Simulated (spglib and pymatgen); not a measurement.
Sr₂DyGaCu₂O₇: a form to analyse

This cell was written in a non-standard basis with a shifted origin.

```xyz
26
Lattice="14.3486 1.3797 -0.0421 -9.6756 -6.9872 2.5899 3.3932 -3.4834 -2.3819" Properties=species:S:1:pos:R:3 pbc="T T T"
Cu     6.3575    -1.8930    -0.0281
Cu    -5.6562    -6.0738     1.2820
Cu     6.2290    -6.8895     0.9410
Cu     3.8909    -4.0831    -0.3388
Dy     9.1577    -7.5339    -0.1007
Dy     6.8211    -4.7301    -1.3747
Ga    -2.5251    -3.3375     1.2299
Ga    13.0551    -2.9277    -1.7946
O      5.2402    -5.3269     0.3162
O      4.2880    -8.3184     0.5500
O      9.1088    -5.1379    -0.5969
O      1.1416    -0.8410     0.2344
O     -0.4787    -7.9674    -0.5988
O      2.0656    -5.7041    -0.2842
O      5.0101    -0.6494    -0.6973
O     -1.3928    -4.4607     0.1536
O      8.0260    -0.1110     0.0273
O      2.8369    -2.5806    -0.9615
O      6.7095    -2.3957    -1.8774
O     10.9178    -0.7727    -0.0128
O      7.4109    -3.3941     0.5891
O      3.5464    -3.5899     1.5179
Sr     3.1470    -6.3451     1.8775
Sr     0.8496    -3.6063     0.7544
Sr    -2.5566    -6.6363     0.3332
Sr     9.4164    -2.3879    -1.1337
```

### Question
What is the symmetry of this crystal? Give space group, standard cell and sites.

### Answer
Orthorhombic, point group mm2, Pearson symbol oI52; the primitive cell holds 26 atoms. Sites, in one of the equivalent choices of origin:

Space group Ima2 (No. 46); a = 23.1691 Å, b = 5.5184 Å, c = 5.4150 Å, α = β = γ = 90.00°

| atom | site | symmetry | x | y | z |
|---|---|---|---|---|---|
| Sr | 8c | 1 | 0.6512 | 0.0153 | 0.4978 |
| Dy | 4a | ..2 | 0.0000 | 0.0000 | 0.5003 |
| Ga | 4b | m.. | 0.2500 | 0.4317 | 0.4589 |
| Cu | 8c | 1 | 0.0715 | 0.0006 | 0.0004 |
| O | 8c | 1 | 0.0611 | 0.7489 | 0.2497 |
| O | 8c | 1 | 0.6762 | 0.0446 | 0.0235 |
| O | 8c | 1 | 0.0649 | 0.2505 | 0.2503 |
| O | 4b | m.. | 0.2500 | 0.3834 | 0.1070 |

The structure is the DFT-relaxed one (GGA, GGA+U or r2SCAN) of Materials Project entry mp-653925. By spglib and pymatgen, symprec 0.01 Å.
